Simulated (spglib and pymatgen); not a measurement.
## KBiF6: a form to analyse

```cif
data_Bi2F12K2
_chemical_formula_sum 'K2 Bi2 F12'
_space_group_name_H-M_alt 'P-4c2'
_space_group_IT_number 116
_space_group_name_Hall 'P -4 -2c'
_cell_length_a 5.45127
_cell_length_b 5.45127
_cell_length_c 10.12636
_cell_angle_alpha 90.000
_cell_angle_beta 90.000
_cell_angle_gamma 90.000
loop_
_atom_site_label
_atom_site_type_symbol
_atom_site_symmetry_multiplicity
_atom_site_Wyckoff_symbol
_atom_site_fract_x
_atom_site_fract_y
_atom_site_fract_z
_atom_site_occupancy
K1 K 2 d 0.50000 0.50000 0.50000 1
Bi1 Bi 2 a 0.00000 0.00000 0.25000 1
F1 F 4 f 0.26666 0.26666 0.75000 1
F2 F 8 j 0.20161 0.17853 0.10864 1
```

Which lines does a powder of this crystal give with Cu Kα radiation (λ = 1.54184 Å)?

Simulated powder pattern, Cu Kα, λ = 1.54184 Å (kinematic, ideal powder, no thermal factors, no anomalous dispersion; the 30 strongest lines at most, above 1 %, up to 2θ = 90°):

```csv
2θ (°),d (Å),I/Imax (%),hkl
16.26,5.451,77,(100)
17.52,5.063,32,(002)
23.07,3.855,66,(110)
23.99,3.710,100,(102)
29.12,3.067,29,(112)
32.86,2.726,9.0,(200)
35.35,2.539,6.6,(113)
35.46,2.532,7.5,(004)
36.87,2.438,13,(210)
37.47,2.400,11,(202)
39.24,2.296,9.4,(104)
41.09,2.197,57,(212)
42.73,2.116,22,(114)
47.16,1.927,15,(220)
49.12,1.855,18,(204)
50.68,1.801,9.4,(222)
52.08,1.756,16,(214)
53.13,1.724,10,(310)
53.58,1.710,15,(302)
56.38,1.632,11,(312)
57.13,1.612,11,(106)
60.36,1.533,8.7,(224)
61.31,1.512,5.8,(320)
62.96,1.476,7.0,(304)
64.30,1.449,12,(322)
65.51,1.425,16,(314)
67.50,1.388,12,(216)
74.12,1.279,9.3,(412)
86.40,1.126,7.3,(326)
89.17,1.098,5.2,(424)
```

The structure is the DFT-relaxed one (GGA, GGA+U or r2SCAN) of Materials Project entry mp-1106389. Analysis: spglib and pymatgen, 0.01 Å.
